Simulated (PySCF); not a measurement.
Gas-phase reaction: 2 Si2H5 + Cl2 = 2 SiHCl + 2 SiH4

Computed with PySCF and rigid-rotor harmonic-oscillator thermochemistry at 1 bar. † marks an energy on the PBE0/def2-TZVP geometry and frequencies; other levels use their own. MP2 and CCSD(T) freeze the core. 6-31G* has spherical d functions here. Open shells (unrestricted): Si2H5 (multiplicity 2); the rest are closed-shell singlets. B3LYP is the form with VWN-RPA correlation. Si2H5, SiHCl: computed as isolated molecules; such fragments, hydroxides, amides, oligomers or adducts are transient or little studied in the gas. MP2 isn't extrapolated to the basis-set limit. CCSD(T) isn't extrapolated to the basis-set limit.

```tsv
level	ΔH°(298 K), kJ
B3LYP/6-31G*	-279
BLYP/def2-TZVP†	…
CCSD(T)/def2-TZVPP†	…
HF/6-31G*	-263
M06-2X/def2-TZVP†	…
MP2/def2-TZVPP†	…
PBE/def2-TZVP†	-228
PBE0/def2-QZVP†	-225
```

Task: What belongs in the gaps?

Result: 
- BLYP/def2-TZVP†, ΔH°(298 K), kJ: -286
- CCSD(T)/def2-TZVPP†, ΔH°(298 K), kJ: -279
- M06-2X/def2-TZVP†, ΔH°(298 K), kJ: -279
- MP2/def2-TZVPP†, ΔH°(298 K), kJ: -279
